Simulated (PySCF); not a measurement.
Vertical excitations of a molecule C4H5BO2 from PySCF with TDA-PBE/def2-SVPD, as energy in eV (oscillator strength): 2.41 (0.000), 3.82 (0.000), 4.51 (0.094), 5.14 (0.000), 5.45 (0.000), 5.49 (0.003), 5.69 (0.016), 5.87 (0.010), 6.18 (0.048), 6.35 (0.220). Lowest triplet (TDA): 1.89 eV. Coordinates come from a PBE-D3(BJ)/def2-SVP optimisation. The values are those of a single conformer.

### Question
Identify the compound among the candidates.
(A) C=C=C1OB(C)O1
(B) C#CB(C=O)CO
(C) C=CC#CB(O)O
(D) C=CB1OCC1=O

### Answer
D, C=CB1OCC1=O
